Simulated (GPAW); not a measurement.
Input and output of a self-consistent single point for Hf (P-3m1, 2 atoms in the cell) (GPAW).

Method: PBE, real-space grid, GPAW PAW datasets PBE (gpaw-data 1.0.1) in GPAW.

```
Hf
1.0
    1.60298    -2.77643     0.00000
    1.60298     2.77643     0.00000
    0.00000     0.00000     5.07525
Hf
2
Cartesian
  1.60298   0.92548   1.31881
  1.60298  -0.92548   3.80644
```

Reference input (self-consistent single point, DFT PBE, real-space grid, GPAW PAW datasets PBE (gpaw-data 1.0.1)): mode = fd; h = 0.2 Å; xc = PBE; kpts = 6 6 3; mesh shift (steps) = 0 0 0; occupations.name = fermi-dirac; occupations.width = 0.1 eV; nbands = -10; symmetry.symmorphic = false; symmetry.tolerance = 0.0005; maxiter = 100. This run's input differs from it in these lines:

```diff
@@ -17,2 +17,3 @@
             nbands=-10,
+            convergence={'energy': 4e-14, 'density': 1e-08, 'eigenstates': 4e-18},
             symmetry={'symmorphic': False, 'tolerance': 0.0005},
```

The program printed (abridged):

```
     iter     time        total  log10-change:
                         energy   eigst   dens
iter:   1 --:--:--   -15.256218
iter:   2 --:--:--   -15.255876   -0.89  -1.30
iter:   3 --:--:--   -15.111325   -0.81  -1.32
iter:   4 --:--:--   -15.110458   -1.73  -2.05
iter:   5 --:--:--   -15.074202   -2.13  -2.07
   [... 36 lines left out ...]
iter:  42 --:--:--   -15.077171  -14.35  -7.80
iter:  43 --:--:--   -15.077171  -14.19  -7.85
iter:  44 --:--:--   -15.077171  -14.69  -7.90
iter:  45 --:--:--   -15.077171  -14.27  -7.96
iter:  46 --:--:--   -15.077171  -15.46  -8.04c
iter:  47 --:--:--   -15.077171  -15.52  -8.08c
   [... lines left out ...]
iter: 100 --:--:--   -15.077171  -20.22c -13.69c

Did not converge!

Here are some tips:

1) Make sure the geometry and spin-state is physically sound.
2) Use less aggressive density mixing.
3) Solve the eigenvalue problem more accurately at each scf-step.
4) Use a smoother distribution function for the occupation numbers.
5) Try adding more empty states.
6) Use enough k-points.
7) Don't let your structure optimization algorithm take too large steps.
8) Solve the Poisson equation more accurately.
9) Better initial guess for the wave functions.

See details here:

    https://gpaw.readthedocs.io/documentation/convergence.html
Traceback (most recent call last):
   [... frames left out ...]
gpaw.KohnShamConvergenceError: Did not converge!  See text output for help.
```

The run ended unconverged after 100 iterations. 

The starting cell has typed, rounded lattice constants, without a prior relaxation at this level. Its lattice was rescaled by up to half a per cent. One atom was moved a little off its site on purpose.

Cost on one core of a shared machine: roughly 2 min.
